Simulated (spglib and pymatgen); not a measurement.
# K3Na in P6₃/mmc

```cif
data_K6Na2
_chemical_formula_sum 'K6 Na2'
_space_group_name_H-M_alt 'P63/mmc'
_space_group_IT_number 194
_space_group_name_Hall '-P 6c 2c'
_cell_length_a 9.16199
_cell_length_b 9.16199
_cell_length_c 7.21473
_cell_angle_alpha 90.000
_cell_angle_beta 90.000
_cell_angle_gamma 120.000
loop_
_atom_site_label
_atom_site_type_symbol
_atom_site_symmetry_multiplicity
_atom_site_Wyckoff_symbol
_atom_site_fract_x
_atom_site_fract_y
_atom_site_fract_z
_atom_site_occupancy
K1 K 6 h 0.17174 0.34348 0.25000 1
Na1 Na 2 d 0.66667 0.33333 0.25000 1
```

Task: Decompose the zone-centre vibrations into irreducible representations and say which are IR or Raman active.

Result: Point group 6/mmm, 8 atoms in the primitive cell, 24 modes. Γ = A1g + A2g + 2B1g + E1g + 3E2g + 2A2u + B1u + B2u + 3E1u + E2u. Acoustic: A2u + E1u. IR active: A2u + 2E1u. Raman active: A1g + E1g + 3E2g. Silent: A2g + 2B1g + B1u + B2u + E2u. (Labels as in phonopy's character tables, standard setting.)

The structure is the DFT-relaxed one (GGA, GGA+U or r2SCAN) of Materials Project entry mp-1184919. (spglib and pymatgen; tolerance 0.01 Å.)
